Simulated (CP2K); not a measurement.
The C K edge of 2-hydroxythiazole was computed by TDDFT (CP2K XAS_TDP, aug-cc-pVDZ, TDA) at these levels: PBE0, PBEh(45%) and PBEh(45%) + GW2X. The first three lines of C2 (bonded to N, O and S) with a strength over 0.0015, energy in eV and strength:

```csv
run,first,second,third
1,278.59 (0.052),279.69 (0.016),280.66 (0.007)
2,283.87 (0.066),285.99 (0.035),287.32 (0.006)
3,289.04 (0.065),291.16 (0.034),292.49 (0.006)
```

**Question.** Which run is which?

Run 1: PBE0 (25 % exact exchange). Run 2: PBEh(45%) (45 % exact exchange). Run 3: PBEh(45%) + GW2X (45 % exact exchange). Self-interaction lifts the core level, so the uncorrected lines rise with the share of exact exchange. The GW2X run keeps the spacings of its parent: 2.12 eV between the first two lines in run 3, 2.12 eV in run 2. Its shift is +5.17 eV, since the Kohn–Sham level at this share of exchange lies that far above the quasiparticle level.

Measured cost of this study's runs, whether or not they are used above (CP2K, core-level spectrum, C3H3NOS, 9 atoms, basis aug-cc-pVDZ), all on 2 threads of Arm Neoverse V1, shared host:

| level | runs | wall time |
| --- | --- | --- |
| PBEh(45%), all-electron | 2 | 37 to 91 s each |
| PBE0, all-electron | 1 | 88 s |

[Banner, clock and machine lines of the logs are left out without a mark of their own.]

[Logs are printed without paths, hosts, clocks, repeated set-up lines and the standing remarks that a program may print on its own settings, such as how far it seeks lower states.]

[Hosts, paths, dates, database ids (printed as entryN), source tags and the programs' standing remarks are cut or masked in the printed files.]
